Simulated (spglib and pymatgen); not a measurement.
**Sr₂SmNb(CuO₄)₂: a form to analyse**

Space group I4/mcm (No. 140); a = b = 5.521 Å, c = 23.662 Å, α = β = γ = 90.00°

```tsv
atom	site	symmetry	x	y	z
Sr	8g	2.mm	0.0000	0.5000	0.0997
Sm	4b	-42m	0.0000	0.5000	0.2500
Nb	4c	4/m..	0.0000	0.0000	0.0000
Cu	8f	4..	0.0000	0.0000	0.1799
O	8h	m.2m	0.1806	0.3194	0.0000
O	16l	..m	0.2545	0.2455	0.1860
O	8f	4..	0.0000	0.0000	0.0838
```

Primitive lattice vectors (Å):
```
 -2.7604    2.7604   11.8308
  2.7604   -2.7604   11.8308
  2.7604    2.7604  -11.8308
```

**Question.** Compute the reciprocal basis b1, b2, b3 (a_i·b_j = 2π δ_ij).

**Answer.** rows in 1/Å:
```
0.0000  1.1381  0.2655
1.1381  0.0000  0.2655
1.1381  1.1381  0.0000
```

Zone volume 0.6879 Å⁻³.

**Question.** Reduce the Γ-centred 6×6×6 Monkhorst–Pack mesh by symmetry and time reversal: how many points are left?

**Answer.** 30 of 216.

The structure is the DFT-relaxed one (GGA, GGA+U or r2SCAN) of Materials Project entry mp-18490. (spglib and pymatgen; tolerance 0.01 Å.)
